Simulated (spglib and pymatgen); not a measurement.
AlSiMo6 in Pm-3

Space group Pm-3 (No. 200); a = b = c = 4.922 Å, α = β = γ = 90.00°

```
atom  site  symmetry       x       y       z
----  ----  --------  ------  ------  ------
Al      1b      m-3.  0.5000  0.5000  0.5000
Si      1a      m-3.  0.0000  0.0000  0.0000
Mo      6f     mm2..  0.0000  0.5000  0.2482
```

In a 2×2×2 supercell of the conventional cell, repeated periodically, the Si atom at (0.0000, 0.0000, 0.0000) of the first cell is removed; no atom relaxes.

Question: What space group results, and how do the sites split?

Answer: Cubic, point group m-3 (order 24, from 24), Pearson symbol cP63. (No energy is implied.) Sites in one of the equivalent settings:

Space group Pm-3 (No. 200); a = 9.8435 Å, b = 9.8435 Å, c = 9.8435 Å, α = 90.00°, β = 90.00°, γ = 90.00°

| atom | site | symmetry | x | y | z |
|---|---|---|---|---|---|
| Al | 8i | .3. | 0.2500 | 0.2500 | 0.2500 |
| Si | 3d | mmm.. | 0.0000 | 0.0000 | 0.5000 |
| Si | 3c | mmm.. | 0.0000 | 0.5000 | 0.5000 |
| Si | 1b | m-3. | 0.5000 | 0.5000 | 0.5000 |
| Mo | 12j | m.. | 0.0000 | 0.2500 | 0.3759 |
| Mo | 12j | m.. | 0.0000 | 0.2500 | 0.1241 |
| Mo | 12k | m.. | 0.2500 | 0.3759 | 0.5000 |
| Mo | 12k | m.. | 0.1241 | 0.5000 | 0.2500 |

Coordinates from mp-1228032 of the Materials Project (computed, not measured). (spglib and pymatgen; tolerance 0.01 Å.)
